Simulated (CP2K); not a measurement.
Consider cyclobutene at its PBE geometry (Å).

```xyz
10

C     1.1019    0.3171   -0.0727
C     0.0350    1.1297   -0.2084
C    -0.9797    0.0195    0.0094
C     0.2658   -0.9293    0.1665
H     2.1805    0.4749   -0.1163
H    -0.0744    2.1976   -0.4025
H    -1.6058    0.1118    0.9094
H    -1.6304   -0.2109   -0.8472
H     0.3419   -1.7172   -0.5975
H     0.3653   -1.3932    1.1593
```

Method: CP2K XAS_TDP, all-electron GAPW, PBEh(45%), aug-cc-pVDZ, TDA, GW2X-corrected core level, no relativity.

Q: Where do the C K-edge lines lie, and how strong are they?

Leading lines: C1 287.10 eV and C3 290.50 eV. The leading line of an atom is its first one with 35 % of the strongest within 2.5 eV of its lowest line over the strength cut. Core ionisation energies at this level: C1 291.78 and C3 291.87 eV.

The first six lines of each atom with a strength over 0.0015:

```tsv
atom	energy (eV)	states	strength, one atom	above the computed threshold
C1 (bonded to 2 C and H), 2 alike	287.10	1	0.0517	
	290.10	1	0.0070	
	290.67	1	0.0032	
	291.57	1	0.0057	
	291.79	1	0.0034	yes
	292.21	1	0.0064	yes
C3 (bonded to 2 C and 2 H), 2 alike	289.99	1	0.0066	
	290.50	1	0.0182	
	290.64	1	0.0105	
	291.78	1	0.0021	
	291.99	1	0.0033	yes
	292.03	1	0.0230	yes
```

Lines are vertical, at one geometry, with no vibrational structure. GW2X ionisation energies and lines can be off by 1 to 2 eV either way, and a good line position may hide errors that cancel. These values hold no scalar relativity, about 0.1 eV for C 1s. Rydberg lines, and the discretised continuum above threshold, depend on the basis and the box.

Run time: 20 s on 2 threads of Arm Neoverse V1, shared host (CP2K, core-level spectrum, PBEh(45%), all-electron, C4H6, 10 atoms, basis aug-cc-pVDZ).

[Banner, clock and machine lines of the logs are left out without a mark of their own.]

[Logs are printed without paths, hosts, clocks, repeated set-up lines and the standing remarks that a program may print on its own settings, such as how far it seeks lower states.]

[Hosts, paths, dates, database ids (printed as entryN), source tags and the programs' standing remarks are cut or masked in the printed files.]
